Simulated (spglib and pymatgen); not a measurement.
**TeBr4 structure problem**

Space group C2/c (No. 15); a = 18.162 Å, b = 11.115 Å, c = 16.341 Å, α = 90.00°, β = 116.68°, γ = 90.00°

```csv
atom,site,symmetry,x,y,z
Te,8f,1,0.0016,0.2343,0.3895
Te,8f,1,0.3608,0.0237,0.1825
Br,8f,1,0.1180,0.2448,0.5491
Br,8f,1,0.0007,0.0076,0.3758
Br,8f,1,0.3728,0.2513,0.1919
Br,8f,1,0.4995,0.0095,0.1245
Br,8f,1,0.1121,0.2456,0.0626
Br,8f,1,0.2565,0.0195,0.0154
Br,8f,1,0.1284,0.2495,0.3135
Br,8f,1,0.2580,0.0092,0.2466
```

**Question.** List the spots of the zero-order Laue zone for the beam along [111].

**Answer.** one of each Friedel pair, out to 0.41 1/Å (kinematic intensities, thin crystal, no double diffraction; above 0.5 % of the strongest):

| hkl | g (1/Å) | d (Å) | I (%) |
|---|---|---|---|
| 1 -1 0 | 0.109 | 9.171 | 4.8 |
| 2 0 -2 | 0.137 | 7.295 | 2.1 |
| 1 1 -2 | 0.152 | 6.583 | 20 |
| 3 -1 -2 | 0.196 | 5.111 | 1.6 |
| 2 -2 0 | 0.218 | 4.585 | 18 |
| 0 2 -2 | 0.226 | 4.422 | 8.5 |
| 3 1 -4 | 0.268 | 3.731 | 4.2 |
| 4 0 -4 | 0.274 | 3.648 | 15 |
| 4 -2 -2 | 0.286 | 3.501 | 1.6 |
| 2 2 -4 | 0.304 | 3.292 | 100 |
| 5 -1 -4 | 0.320 | 3.127 | 3.3 |
| 1 -3 2 | 0.321 | 3.116 | 0.9 |
| 3 -3 0 | 0.327 | 3.057 | 4.3 |
| 1 3 -4 | 0.369 | 2.706 | 0.7 |
| 5 -3 -2 | 0.386 | 2.594 | 2.0 |
| 6 0 -6 | 0.411 | 2.432 | 2.9 |

Structure: Materials Project mp-1208424, relaxed with DFT. Worked out with spglib and pymatgen to 0.01 Å.
